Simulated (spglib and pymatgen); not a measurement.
## TlSbO3 structure problem

An unreduced description of a crystal follows.

```
CELL_PARAMETERS angstrom
      0.00000     3.07903    -7.24585
     -5.33304    -3.07903     7.24585
      2.66652     4.61855     0.00000
ATOMIC_POSITIONS crystal
  O  0.60543 0.82140 0.50830
  O  0.42801 0.33792 0.30395
  O  0.80978 0.71969 0.92311
  O  0.04717 0.95708 0.54134
  O  0.22459 0.44056 0.74569
  O  0.84282 0.05879 0.12653
  Sb 0.65971 0.72253 0.69141
  Sb 0.99288 0.05595 0.35823
  Tl 0.08352 0.51063 0.26760
  Tl 0.56908 0.26785 0.78204
```

Find the space group, the conventional cell and the occupied Wyckoff positions.

Trigonal, point group -3, Pearson symbol hR10; the primitive cell holds 10 atoms. Sites, in one of the equivalent choices of origin:

Space group R-3, hexagonal axes (No. 148); a = b = 5.3330 Å, c = 21.7375 Å, α = β = 90.00°, γ = 120.00°

| atom | site | symmetry | x | y | z |
|---|---|---|---|---|---|
| Tl | 6c | 3. | 0.0000 | 0.0000 | 0.3786 |
| Sb | 6c | 3. | 0.0000 | 0.0000 | 0.1667 |
| O | 18f | 1 | 0.3330 | 0.0478 | 0.1157 |

Coordinates from mp-30058 of the Materials Project (computed, not measured). Worked out with spglib and pymatgen to 0.01 Å.
